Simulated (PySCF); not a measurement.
Gas-phase reaction: 2 In(CH3)3 + C4H8 (isobutene) ⇌ 2 InCH3 + 2 C4H10 (n-butane)

Method: PySCF energies plus ideal-gas RRHO corrections (1 bar). † marks an energy on the PBE0/def2-TZVP geometry and frequencies; other levels use their own. CCSD(T) freezes the core. All species are closed-shell singlets. In: scalar-relativistic def2 core potential, no spin-orbit coupling. InCH3: computed as isolated molecules; such fragments, hydroxides, amides, oligomers or adducts are transient or little studied in the gas. CCSD(T) isn't extrapolated to the basis-set limit.

PBE/def2-TZVP† gives ΔH°(298 K) = -88 kJ.

### Question
What do PBE/def2-SVP, PBE0/def2-SVP†, CCSD(T)/def2-SVP† give?

### Answer
PBE/def2-SVP: -130 kJ; PBE0/def2-SVP†: -131 kJ; CCSD(T)/def2-SVP†: -129 kJ. For scale, ΔH°(298 K) is -88 kJ at this level, -65 kJ at ωB97M-V/def2-TZVP†, and runs from -131 to -54 kJ over the 15 levels computed.
